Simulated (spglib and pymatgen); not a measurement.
Sr(InAu)3 structure problem

```yaml
crystal:
  lattice:
    - [4.59184, 0.00000, 0.00000]
    - [0.00000, 7.82375, 0.00000]
    - [0.00000, 0.00000, 9.16475]
  atoms:
    - { symbol: Sr, position: [0.50000, 0.00000, 0.72713] }
    - { symbol: Sr, position: [0.00000, 0.50000, 0.27287] }
    - { symbol: In, position: [0.00000, 0.30275, 0.88583] }
    - { symbol: In, position: [0.00000, 0.69725, 0.88583] }
    - { symbol: In, position: [0.50000, 0.19725, 0.11417] }
    - { symbol: In, position: [0.50000, 0.80275, 0.11417] }
    - { symbol: In, position: [0.00000, 0.00000, 0.36984] }
    - { symbol: In, position: [0.50000, 0.50000, 0.63016] }
    - { symbol: Au, position: [0.00000, 0.73011, 0.58976] }
    - { symbol: Au, position: [0.00000, 0.26989, 0.58976] }
    - { symbol: Au, position: [0.50000, 0.76989, 0.41024] }
    - { symbol: Au, position: [0.50000, 0.23011, 0.41024] }
    - { symbol: Au, position: [0.50000, 0.50000, 0.95046] }
    - { symbol: Au, position: [0.00000, 0.00000, 0.04954] }
```

Task: Give the reciprocal lattice vectors (with 2π) and the volume of the Brillouin zone.

Result: rows in 1/Å:
```
1.3683  0.0000  0.0000
0.0000  0.8031  0.0000
0.0000  0.0000  0.6856
```

Zone volume 0.7534 Å⁻³.

Task: How many irreducible k-points remain of a Γ-centred 10×6×6 mesh, with time reversal?

Result: 96 of 360.

The structure is the DFT-relaxed one (GGA, GGA+U or r2SCAN) of Materials Project entry mp-581716. (spglib and pymatgen; tolerance 0.01 Å.)
